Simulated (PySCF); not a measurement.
dichlorodifluoromethane (CCl2F2), singlet, at a GFN2-xTB geometry, atoms displaced at random by about 0.03 Å a coordinate; PBE/6-31G, gradient by finite differences run with PySCF.

PySCF was given this input:
```python
from pyscf import gto, scf, dft

mol = gto.Mole()
mol.atom = '''
    F    -0.01782179   -1.15075894   -1.00321568
    C     0.00843631   -0.34278119   -0.00594294
    F    -0.17334265   -1.02140476    1.08218025
    Cl   -1.38712654    0.79154406   -0.05884310
    Cl    1.54065950    0.56782527    0.00740626
'''
mol.basis = '6-31g'
mol.verbose = 4
mol.build()

mf = dft.RKS(mol)
mf.xc = 'pbe'
mf.conv_tol = 1e-11
mf.kernel()
scan, done = mf.as_scanner(), []
scan.scf_summary = {}
def energy(d):
    c = mol.atom_coords()
    c[2, 0] += d
    e = scan(mol.set_geom_(c, unit='Bohr', inplace=False))
    done.append(scan.converged)
    return e
h = 0.2
fd = (energy(h) - energy(-h)) / (2 * h)
print('dE/dx =', fd)
```

It wrote (shortened):

```
PySCF version 2.14.0

[INPUT] verbose = 4
[INPUT] num. atoms = 5
[INPUT] num. electrons = 58
[INPUT] charge = 0
[INPUT] spin (= nelec alpha-beta = 2S) = 0
[INPUT] symmetry False subgroup None
[INPUT] Mole.unit = angstrom
[INPUT] Symbol           X                Y                Z      unit          X                Y                Z       unit  Magmom
[...]
nuclear repulsion = 305.141958179935
number of shells = 29
number of NR pGTOs = 158
number of NR cGTOs = 53
basis = 6-31g
ecp = {}

******** <class 'pyscf.dft.rks.RKS'> ********
method = RKS
initial guess = minao
damping factor = 0
level_shift factor = 0
DIIS = <class 'pyscf.scf.diis.CDIIS'>
diis_start_cycle = 1
diis_space = 8
diis_damp = 0
SCF conv_tol = 1e-11
SCF conv_tol_grad = None
SCF max_cycles = 50
direct_scf = True
direct_scf_tol = 1e-13
XC library pyscf.dft.libxc version 7.1.2
    S. Lehtola, C. Steigemann, M. J. T. Oliveira, and M. A. L. Marques,  SoftwareX 7, 1–5 (2018)
XC functionals = pbe
    J. P. Perdew, K. Burke, and M. Ernzerhof,  Phys. Rev. Lett. 77, 3865 (1996)
    J. P. Perdew, K. Burke, and M. Ernzerhof,  Phys. Rev. Lett. 78, 1396 (1997)
    J. P. Perdew, K. Burke, and M. Ernzerhof,  Phys. Rev. Lett. 77, 3865 (1996)
    J. P. Perdew, K. Burke, and M. Ernzerhof,  Phys. Rev. Lett. 78, 1396 (1997)
radial grids:
    Treutler-Ahlrichs [JCP 102, 346 (1995); DOI:10.1063/1.469408] (M4) radial grids

becke partition: Becke, JCP 88, 2547 (1988); DOI:10.1063/1.454033
pruning grids: <function nwchem_prune>
grids dens level: 3
symmetrized grids: False
atomic radii adjust function: <function treutler_atomic_radii_adjust>
small_rho_cutoff = 0
Set gradient conv threshold to 3.16228e-06
Initial guess from minao.
tot grids = 80408
init E= -1158.23772263993
[...]
cycle= 1 E= -1157.24057392989  delta_E= 0.997  |g|= 0.87  |ddm|= 2.57
[...]
cycle= 2 E= -1156.67565887916  delta_E= 0.565  |g|= 1.88  |ddm|= 2.39
[...]
cycle= 3 E= -1157.41543033023  delta_E= -0.74  |g|= 0.086  |ddm|= 1.58
[...]
cycle= 4 E= -1157.41557448383  delta_E= -0.000144  |g|= 0.0651  |ddm|= 0.132
[...]
cycle= 5 E= -1157.41657922385  delta_E= -0.001  |g|= 0.0162  |ddm|= 0.0961
[...]
cycle= 6 E= -1157.41664467758  delta_E= -6.55e-05  |g|= 0.00114  |ddm|= 0.0208
[...]
cycle= 7 E= -1157.41664483948  delta_E= -1.62e-07  |g|= 0.000799  |ddm|= 0.00216
[...]
cycle= 8 E= -1157.41664496099  delta_E= -1.22e-07  |g|= 0.000121  |ddm|= 0.000704
[...]
cycle= 9 E= -1157.41664496454  delta_E= -3.55e-09  |g|= 5.13e-05  |ddm|= 0.000227
[...]
[...]
converged SCF energy = -1157.4166449654
converged SCF energy = -1157.41608722837
[...]
   4 Cl    -1.387126540000   0.791544060000  -0.058843100000 AA   -2.621289260716   1.495801488926  -0.111197343320 Bohr
   5 Cl     1.540659500000   0.567825270000   0.007406260000 AA    2.911424506209   1.073034246907   0.013995803007 Bohr

******** <class 'pyscf.scf.hf.RKS_Scanner'> ********
method = RKS_Scanner
initial guess = minao
damping factor = 0
level_shift factor = 0
DIIS = <class 'pyscf.scf.diis.CDIIS'>
diis_start_cycle = 1
diis_space = 8
diis_damp = 0
SCF conv_tol = 1e-11
SCF conv_tol_grad = None
SCF max_cycles = 50
direct_scf = True
direct_scf_tol = 1e-13
XC library pyscf.dft.libxc version 7.1.2
    S. Lehtola, C. Steigemann, M. J. T. Oliveira, and M. A. L. Marques,  SoftwareX 7, 1–5 (2018)
XC functionals = pbe
    J. P. Perdew, K. Burke, and M. Ernzerhof,  Phys. Rev. Lett. 77, 3865 (1996)
    J. P. Perdew, K. Burke, and M. Ernzerhof,  Phys. Rev. Lett. 78, 1396 (1997)
    J. P. Perdew, K. Burke, and M. Ernzerhof,  Phys. Rev. Lett. 77, 3865 (1996)
    J. P. Perdew, K. Burke, and M. Ernzerhof,  Phys. Rev. Lett. 78, 1396 (1997)
radial grids:
    Treutler-Ahlrichs [JCP 102, 346 (1995); DOI:10.1063/1.469408] (M4) radial grids

becke partition: Becke, JCP 88, 2547 (1988); DOI:10.1063/1.454033
pruning grids: <function nwchem_prune>
grids dens level: 3
symmetrized grids: False
atomic radii adjust function: <function treutler_atomic_radii_adjust>
small_rho_cutoff = 0
Set gradient conv threshold to 3.16228e-06
tot grids = 80408
init E= -1157.3927596936
[...]
cycle= 1 E= -1157.41374759963  delta_E= -0.021  |g|= 0.0691  |ddm|= 0.399
[...]
cycle= 2 E= -1157.41131161912  delta_E= 0.00244  |g|= 0.123  |ddm|= 0.265
[...]
cycle= 3 E= -1157.41517107997  delta_E= -0.00386  |g|= 0.0115  |ddm|= 0.156
[...]
cycle= 4 E= -1157.4151955504  delta_E= -2.45e-05  |g|= 0.00539  |ddm|= 0.0202
[...]
cycle= 5 E= -1157.41520241758  delta_E= -6.87e-06  |g|= 0.000623  |ddm|= 0.00783
[...]
cycle= 6 E= -1157.41520250134  delta_E= -8.38e-08  |g|= 0.000288  |ddm|= 0.00113
[...]
cycle= 7 E= -1157.41520252417  delta_E= -2.28e-08  |g|= 3.79e-05  |ddm|= 0.000447
[...]
cycle= 8 E= -1157.41520252456  delta_E= -3.88e-10  |g|= 5.46e-06  |ddm|= 6.08e-05
[...]
cycle= 9 E= -1157.41520252456  delta_E= -3.18e-12  |g|= 4.22e-06  |ddm|= 1.2e-05
[...]
cycle= 10 E= -1157.41520252456  delta_E= -2.05e-12  |g|= 2.32e-07  |ddm|= 3.2e-06
[...]
Extra cycle  E= -1157.41520252456  delta_E= 6.82e-13  |g|= 3.8e-07  |ddm|= 1.15e-06
converged SCF energy = -1157.41520252456
dE/dx = -0.0022117595182180594
```
